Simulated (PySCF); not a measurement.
FSi, charge +1, singlet, at a GFN2-xTB geometry (a state made from the parent by changing its charge); PySCF with B3LYP/cc-pVTZ.

The PySCF input:
```python
from pyscf import gto, scf, dft

mol = gto.M(
    atom='''
Si   -0.000000   -0.000000   -0.605222
F     0.000000    0.000000    0.941456
''',
    basis='cc-pvtz',
    charge=1,
    spin=0,
    verbose=4,
)

mf = dft.RKS(mol)
mf.xc = 'b3lyp'
mf.kernel()
```

What the program printed (banner, timings and long lists left out):

```
PySCF version 2.14.0

[INPUT] verbose = 4
[INPUT] num. atoms = 2
[INPUT] num. electrons = 22
[INPUT] charge = 1
[INPUT] spin (= nelec alpha-beta = 2S) = 0
[INPUT] symmetry False subgroup None
[INPUT] Mole.unit = angstrom
[INPUT] Symbol           X                Y                Z      unit          X                Y                Z       unit  Magmom
[INPUT]  1 Si     0.000000000000   0.000000000000  -0.605222000000 AA    0.000000000000   0.000000000000  -1.143703824562 Bohr   0.0
[INPUT]  2 F      0.000000000000   0.000000000000   0.941456000000 AA    0.000000000000   0.000000000000   1.779093998329 Bohr   0.0

nuclear repulsion = 43.109379312255
number of shells = 18
number of NR pGTOs = 101
number of NR cGTOs = 64
basis = cc-pvtz
ecp = {}

******** <class 'pyscf.dft.rks.RKS'> ********
method = RKS
initial guess = minao
damping factor = 0
level_shift factor = 0
DIIS = <class 'pyscf.scf.diis.CDIIS'>
diis_start_cycle = 1
diis_space = 8
diis_damp = 0
SCF conv_tol = 1e-09
SCF conv_tol_grad = None
SCF max_cycles = 50
direct_scf = True
direct_scf_tol = 1e-13
XC library pyscf.dft.libxc version 7.1.2
    S. Lehtola, C. Steigemann, M. J. T. Oliveira, and M. A. L. Marques,  SoftwareX 7, 1–5 (2018)
XC functionals = b3lyp
    P. J. Stephens, F. J. Devlin, C. F. Chabalowski, and M. J. Frisch,  J. Phys. Chem. 98, 11623 (1994)
radial grids:
    Treutler-Ahlrichs [JCP 102, 346 (1995); DOI:10.1063/1.469408] (M4) radial grids

becke partition: Becke, JCP 88, 2547 (1988); DOI:10.1063/1.454033
pruning grids: <function nwchem_prune>
grids dens level: 3
symmetrized grids: False
atomic radii adjust function: <function treutler_atomic_radii_adjust>
small_rho_cutoff = 0
Set gradient conv threshold to 3.16228e-05
Initial guess from minao.
tot grids = 33448
init E= -389.447056550054
  HOMO = -0.337467961132305  LUMO = -0.102937366313919  gap/eV = 6.38190
cycle= 1 E= -389.03175311357  delta_E= 0.415  |g|= 0.613  |ddm|= 1.11
  HOMO = -0.622240135581389  LUMO = -0.401370558747523  gap/eV = 6.01017
cycle= 2 E= -388.700766364852  delta_E= 0.331  |g|= 1.57  |ddm|= 0.995
  HOMO = -0.666553716760964  LUMO = -0.391279549539555  gap/eV = 7.49059
cycle= 3 E= -389.106291969552  delta_E= -0.406  |g|= 0.0648  |ddm|= 0.59
  HOMO = -0.648147460878581  LUMO = -0.373600294568866  gap/eV = 7.47081
cycle= 4 E= -389.106877298893  delta_E= -0.000585  |g|= 0.0181  |ddm|= 0.0474
  HOMO = -0.648543138037626  LUMO = -0.373670087724345  gap/eV = 7.47968
cycle= 5 E= -389.106910121135  delta_E= -3.28e-05  |g|= 0.00289  |ddm|= 0.00754
  HOMO = -0.648670575777881  LUMO = -0.373738045714396  gap/eV = 7.48130
cycle= 6 E= -389.106911634811  delta_E= -1.51e-06  |g|= 0.000156  |ddm|= 0.0013
  HOMO = -0.648630624892506  LUMO = -0.373701524426359  gap/eV = 7.48120
cycle= 7 E= -389.106911637492  delta_E= -2.68e-09  |g|= 6.33e-05  |ddm|= 8.48e-05
  HOMO = -0.648633370273789  LUMO = -0.373704814396556  gap/eV = 7.48119
cycle= 8 E= -389.106911638191  delta_E= -6.99e-10  |g|= 6.65e-06  |ddm|= 2.86e-05
  HOMO = -0.648634015584246  LUMO = -0.373705827348709  gap/eV = 7.48118
Extra cycle  E= -389.106911638176  delta_E= 1.47e-11  |g|= 1.21e-05  |ddm|= 7.3e-06
converged SCF energy = -389.106911638176
```
